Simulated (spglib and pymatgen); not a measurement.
**Rb₆O: a form to analyse**

This cell was written in a non-standard basis with a shifted origin.

```xyz
28
Lattice="13.2203 15.7430 -27.1352 -8.4907 0.6741 0.2686 13.3635 5.9590 1.9395" Properties=species:S:1:pos:R:3 pbc="T T T"
O      6.6323     3.8083     0.2180
O     10.9973    11.9201   -17.3380
O     11.0153    10.6867   -13.6729
O      6.6143     5.0417    -3.4472
Rb     9.9412    12.1395   -11.6493
Rb    21.0704    20.9364   -24.9277
Rb    19.8818    17.5613   -21.0034
Rb    15.4965    10.8437    -7.5903
Rb     6.5851     7.0318    -9.3610
Rb    14.6523    17.1681   -17.1194
Rb    12.1038    12.9477   -14.9575
Rb     8.9564    11.3798   -15.4696
Rb    15.4250    15.7357   -22.1276
Rb     0.1824     5.0226    -1.3818
Rb     5.6711     6.1459    -1.0308
Rb    10.9681    13.9101   -23.2518
Rb    12.4496    17.8480   -25.9246
Rb     3.4678    10.2566   -15.8206
Rb     7.8185     7.3514    -4.2052
Rb     4.8232    10.8307   -12.0645
Rb     4.3157     5.5718    -4.7868
Rb    17.5676    19.1568   -25.5093
Rb     9.9096    14.2975   -18.0620
Rb    -0.8024     4.2629    -5.2021
Rb     4.7916    12.9886   -18.4772
Rb    11.0444     8.6966    -7.7591
Rb    -2.9649     3.4548    -1.8939
Rb     1.3204     9.0511   -12.6461
```

Question: Determine the space group and list the independent atoms.

Answer: Hexagonal, point group 6/m, Pearson symbol hP28; the primitive cell holds 28 atoms. Sites, in one of the equivalent choices of origin:

Space group P6₃/m (No. 176); a = 8.522 Å, b = 8.522 Å, c = 30.677 Å, α = 90.00°, β = 90.00°, γ = 120.00°

```
atom  site  symmetry       x       y       z
----  ----  --------  ------  ------  ------
Rb     12i         1  0.3171  0.3898  0.1397
Rb      6h       m..  0.0867  0.4323  0.2500
Rb      2b      -3..  0.0000  0.0000  0.0000
Rb      4f       3..  0.6667  0.3333  0.0164
O       4f       3..  0.3333  0.6667  0.1870
```

The structure is the DFT-relaxed one (GGA, GGA+U or r2SCAN) of Materials Project entry mp-540855. By spglib and pymatgen, symprec 0.01 Å.
